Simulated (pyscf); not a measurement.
## Four-centre exchange: H₂N–B(NH₂)–NH₂ (SMILES NB(N)N) + Cl–B(Cl)–Cl (SMILES ClB(Cl)Cl) -> H₂N–B(NH₂)–NH–B(Cl)–Cl (SMILES NB(N)NB(Cl)Cl) + HCl (SMILES Cl)

Gas phase, singlet surface, charge 0. Bonds broken: N2–H5, B11–Cl12. Bonds formed: N2–B11, H5–Cl12. Optimised with ωB97X-D3(BJ)/def2-SVP in PySCF.

Transition state (Å):

```xyz
14

B     -1.1021     0.0530    -0.2510
N     -0.8661     0.8938     1.0059
N     -0.0337    -0.7607    -0.6405
N     -2.3735     0.1386    -0.8611
H      0.0071     0.3762     1.6045
H     -1.6776     0.9982     1.6155
H      0.8316    -0.7605    -0.1039
H     -0.0214    -1.3185    -1.4827
H     -2.6193    -0.3964    -1.6835
H     -3.0738     0.8178    -0.5980
B     -0.0643     2.1562     0.9257
Cl     1.6317     0.3130     2.0189
Cl     0.7427     2.5872    -0.5561
Cl    -0.2928     3.3305     2.2010
```

One imaginary mode, 630i cm⁻¹; descent along it reached the two sides named, in the forms told below.

| bond | change | reactant side (Å) | saddle | product side |
|---|---|---|---|---|
| N2–H5 | breaks | 1.024 | 1.178 | 2.158 |
| B11–Cl12 | breaks | 1.844 | 2.7 | 3.5 |
| N2–B11 | forms | 1.615 | 1.498 | 1.404 |
| H5–Cl12 | forms | 2.7 | 1.678 | 1.291 |

Electronic energies relative to the separated reactants (kJ/mol):

| level | barrier | reaction energy | reverse barrier |
|---|---|---|---|
| ωB97X-D3(BJ)/def2-TZVP | 11.6 | -48.7 | 60.3 |
| PBE/def2-TZVP | 13.1 | -42.4 | 55.5 |
| r²SCAN/def2-TZVP | 6.1 | -46.4 | 52.5 |
| B3LYP-D3(BJ)/def2-TZVP | 5.0 | -53.0 | 58.0 |
| PBE0-D3(BJ)/def2-TZVP | 1.1 | -49.7 | 50.8 |
| M06-2X/def2-TZVP | 9.3 | -53.6 | 62.9 |
| ωB97M-D3(BJ)/def2-TZVP | 10.7 | -52.3 | 62.9 |
| HF/def2-TZVP | 71.7 | -49.9 | 121.6 |

With ωB97M-D3(BJ)/def2-TZVP energies and thermal terms (ideal gas, 1 atm, RRHO with modes under 100 cm⁻¹ raised to 100, one conformer, R ln 2 for chiral ones without a mode under 150 cm⁻¹), in kJ/mol:

```json
[
 {"T (K)": "298", "ΔH‡": "8.5", "ΔG‡": "66.7", "ΔH": "-54.6", "ΔG": "-43.0"},
 {"T (K)": "600", "ΔH‡": "7.7", "ΔG‡": "126.2", "ΔH": "-53.7", "ΔG": "-31.5"},
 {"T (K)": "900", "ΔH‡": "9.6", "ΔG‡": "185.0", "ΔH": "-52.4", "ΔG": "-20.7"},
 {"T (K)": "1200", "ΔH‡": "12.5", "ΔG‡": "243.1", "ΔH": "-50.9", "ΔG": "-10.3"}
]
```

On the reactant side the descent ends in an adduct with a B–N contact, 121.4 kJ/mol under the separated species and 132.9 kJ/mol under the saddle at ωB97X-D3(BJ)/def2-TZVP. What is counted as formed (B–N) is already present as a longer contact in the reactant adduct; forming that adduct is a step of its own. One saddle was located; it need not be the lowest between these sides.
